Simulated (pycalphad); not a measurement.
All values are pycalphad results on the COST 507 light-alloy database (1999) (1 atm), not direct measurements. These are 1990s assessments: newer ones move some temperatures and phases.

Al-1.263Sn (wt.%): equilibrium cooling sequence

| T (K) | phases above | phases below |
|---|---|---|
| 931.6 | liquid | fcc + liquid |
| 501.9 | fcc + liquid | bct (Sn) + fcc |

Changes were sought between steps of 25 K, so a narrower field can be missed.
